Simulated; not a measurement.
DFT, PBE, plane waves, the program's default PAW files: HfAu3, atoms displaced (from the phase in space group 59, mp-1079296) (Hf2Au6), 8 atoms. Basis and mesh were picked for this test and aren't claimed converged.

```
Property                                                 Result
------------------------------  -------------------------------
cell                            4.84, 6.03, 4.91 Å; 90, 90, 90°
distance to the nearest atom                     2.70 to 2.83 Å
task                                                         md
k mesh                                                    4×4×4
hamiltonian.xc                                              pbe
kind of files                                               paw
scf.occupations.method                              fermi_dirac
scf.occupations.width                                    0.1 eV
output.forces                                              true
md.timestep                                                1 fs
md.n_steps                                                   12
md.ensemble                                                 nve
md.temperature                                            600 K
md.initial_velocities                         maxwell_boltzmann
md.seed                                                       7
binding of workers (--pin)                                  off
k-point pools (--kpoint-pools)                                1
memory maximum (--max-ram)                                 8GiB
accuracy                                       medium (default)
basis.precision                                  auto (default)
basis.xc_grid                                       2 (default)
scf.mixing.algorithm                             auto (default)
scf.mixing.preconditioner                        auto (default)
scf.convergence.dr2_threshold                   8e-09 (default)
scf.lower_state_search                          light (default)
k-points after symmetry                                      36
bands at the start                                          100
electrons                                                   166
plane waves at Γ                                           2777
cutoff (eV)                                                 420
FFT grid                                               36×45×36
symmetry operations                                           1
```

One run each.

All on 4 threads. The settings tried:
- md.density_extrapolation = transplant, scf.eigensolver.kind = auto (default)
- md.density_extrapolation = not set, scf.eigensolver.kind = davidson
- md.density_extrapolation = none, scf.eigensolver.kind = auto (default)
- md.density_extrapolation = not set, scf.eigensolver.kind = auto (default)
- md.density_extrapolation = second_order, scf.eigensolver.kind = auto (default)

Name the extremes by SCF iterations (all cycles of the run, searches included): fewest, most, and any that don't converge.

Fewest SCF iterations (all cycles of the run, searches included): md.density_extrapolation = second_order, scf.eigensolver.kind = auto (default) (48). Most among those that reach the base run's result: md.density_extrapolation = none, scf.eigensolver.kind = auto (default) (128). All converged.

```tsv
setting	SCF iterations (all cycles of the run, searches included)	applications of H to a band	end
md.density_extrapolation = second_order, scf.eigensolver.kind = auto (default)	48	472126	converged
md.density_extrapolation = not set, scf.eigensolver.kind = auto (default)	67	505396	converged
md.density_extrapolation = not set, scf.eigensolver.kind = davidson	67	751661	converged
md.density_extrapolation = transplant, scf.eigensolver.kind = auto (default)	81	602753	converged
md.density_extrapolation = none, scf.eigensolver.kind = auto (default)	128	927622	converged
```

An iteration's cost differs between solvers, so these counts don't give the time. 2 planned settings were not run, for want of time.

Keys are those of the program.
